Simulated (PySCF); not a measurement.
Gas-phase reaction: H2BNH2 = BH + N + 3 H

Method: PySCF energies plus ideal-gas RRHO corrections (1 bar). † marks an energy on the PBE0/def2-TZVP geometry and frequencies; other levels use their own. MP2 and CCSD(T) freeze the core. 6-31G* has spherical d functions here. Open shells (unrestricted): N (multiplicity 4), H (multiplicity 2); the rest are closed-shell singlets. B3LYP is the form with VWN-RPA correlation. H2BNH2: computed as isolated molecules; such fragments, hydroxides, amides, oligomers or adducts are transient or little studied in the gas. MP2 isn't extrapolated to the basis-set limit. CCSD(T) isn't extrapolated to the basis-set limit.

```json
[
 {"level": "B3LYP/6-31G*", "ΔH°(298 K), kJ": "(withheld)"},
 {"level": "B3LYP/def2-TZVP†", "ΔH°(298 K), kJ": "1674"},
 {"level": "CCSD(T)/def2-SVP†", "ΔH°(298 K), kJ": "1559"},
 {"level": "M06-2X/def2-TZVP†", "ΔH°(298 K), kJ": "(withheld)"},
 {"level": "MP2/def2-SVP†", "ΔH°(298 K), kJ": "1582"},
 {"level": "MP2/def2-TZVPP†", "ΔH°(298 K), kJ": "(withheld)"},
 {"level": "PBE0/def2-QZVP†", "ΔH°(298 K), kJ": "1672"},
 {"level": "PBE0/def2-SVP†", "ΔH°(298 K), kJ": "1675"},
 {"level": "r2SCAN/def2-TZVP†", "ΔH°(298 K), kJ": "(withheld)"},
 {"level": "LDA/def2-TZVP†", "ΔH°(298 K), kJ": "1894"},
 {"level": "ωB97X-V/def2-TZVP†", "ΔH°(298 K), kJ": "1667"}
]
```

### Question
Some entries are withheld; supply them.

### Answer

- B3LYP/6-31G*, ΔH°(298 K), kJ: 1661
- M06-2X/def2-TZVP†, ΔH°(298 K), kJ: 1659
- MP2/def2-TZVPP†, ΔH°(298 K), kJ: 1632
- r2SCAN/def2-TZVP†, ΔH°(298 K), kJ: 1672
